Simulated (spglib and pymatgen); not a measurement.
**CoO: one structure**

Space group P6₃mc (No. 186); a = b = 3.1976 Å, c = 5.2287 Å, α = β = 90.00°, γ = 120.00°

```tsv
atom	site	symmetry	x	y	z
Co	2b	3m.	0.3333	0.6667	0.0035
O	2b	3m.	0.3333	0.6667	0.3716
```

**Question.** Compute the powder pattern for Co Kα radiation (λ = 1.79026 Å).

**Answer.** Simulated powder pattern, Co Kα, λ = 1.79026 Å (kinematic, ideal powder, no thermal factors, no anomalous dispersion; the 30 strongest lines at most, above 1 %, up to 2θ = 90°):

```
2θ (°)  I/Imax (%)         hkl
------  ----------  ----------
37.72           55  (1 0 -1 0)
40.05           39      (0002)
42.91          100  (1 0 -1 1)
56.18           21  (1 0 -1 2)
68.09           34  (1 1 -2 0)
74.72           36  (1 0 -1 3)
80.55          5.1  (2 0 -2 0)
82.03           27  (1 1 -2 2)
83.94           14  (2 0 -2 1)
86.44          2.5      (0004)
```

Structure: Materials Project mp-19128, relaxed with DFT. Worked out with spglib and pymatgen to 0.01 Å.
